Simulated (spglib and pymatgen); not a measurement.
## YZn3: one structure

YZn$_{3}$: orthorhombic, a = 6.6091 Å, b = 4.3496 Å, c = 10.0441 Å, α = 90.00°, β = 90.00°, γ = 90.00°.

Task: Give the spacings of the planes (232) and (231) and the angle between them.

Result: d(232) = 1.284 Å, d(231) = 1.316 Å, angle between normals 7.3°; both lie in the zone [-3 2 0].

Task: Give the spacings of the planes (122) and (-2 1 1) and the angle between them.

Result: d(122) = 1.911 Å, d(-2 1 1) = 2.545 Å, angle between normals 67.2°; both lie in the zone [0 -1 1].

Task: Give the spacings of the planes (023) and (031) and the angle between them.

Result: d(023) = 1.824 Å, d(031) = 1.435 Å, angle between normals 24.8°; both lie in the zone [-1 0 0].

Coordinates from mp-30884 of the Materials Project (computed, not measured). (spglib and pymatgen; tolerance 0.01 Å.)
